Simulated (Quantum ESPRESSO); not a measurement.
## Rb2LiAlF6: field gradients at the nuclei

```yaml
crystal:
  lattice:
    - [0.00000, 4.11395, 4.11395]
    - [4.11395, 0.00000, 4.11395]
    - [4.11395, 4.11395, 0.00000]
  atoms:
    - { symbol: Rb, position: [0.75000, 0.75000, 0.75000] }
    - { symbol: Rb, position: [0.25000, 0.25000, 0.25000] }
    - { symbol: Li, position: [0.50000, 0.50000, 0.50000] }
    - { symbol: Al, position: [0.00000, 0.00000, 0.00000] }
    - { symbol: F, position: [0.77418, 0.22582, 0.22582] }
    - { symbol: F, position: [0.22582, 0.77418, 0.77418] }
    - { symbol: F, position: [0.22582, 0.77418, 0.22582] }
    - { symbol: F, position: [0.77418, 0.22582, 0.77418] }
    - { symbol: F, position: [0.22582, 0.22582, 0.77418] }
    - { symbol: F, position: [0.77418, 0.77418, 0.22582] }
```
Geometry: a computed entry of the Materials Project; it was not checked against measured cells. It is Rb2LiAlF6 in Fm-3m; whether this form has been observed was not checked. Stability against distortions was not tested.

Convention: |Vzz| is the largest principal value, η_Q = (Vxx − Vyy)/Vzz, |C_Q| = |eQVzz/h|. Cores are frozen. Against all-electron runs on small test molecules, this scheme's |Vzz| missed by −6 to +4 % (−29 % in KF) on F.

Quadrupole moments taken as inputs (sizes, barn, from the tables of PySCF and pymatgen): ⁸⁵Rb 0.276, ⁷Li 0.0401, ²⁷Al 0.1466.

Question: What do the calculations give at each independent site (field gradients by a PBE PAW density (pw.x of a modified build of Quantum ESPRESSO, JTH datasets) with the all-electron reconstruction of Petrilli and co-workers, 22.5 Ha, k-mesh 5×5×5 through Γ)?

Answer: 
| site | site symmetry | Vzz (a.u.) | η_Q | ∣C_Q∣ (MHz) |
|---|---|---|---|---|
| Rb (atoms 1, 2) | -43m | 0 | – | 0 (⁸⁵Rb) |
| Li (atom 3) | m-3m | 0 | – | 0 (⁷Li) |
| Al (atom 4) | m-3m | 0 | – | 0 (²⁷Al) |
| F (atoms 5, 6, 7, 8, 9, 10) | 4mm | 0.823 | 0.00 | – |
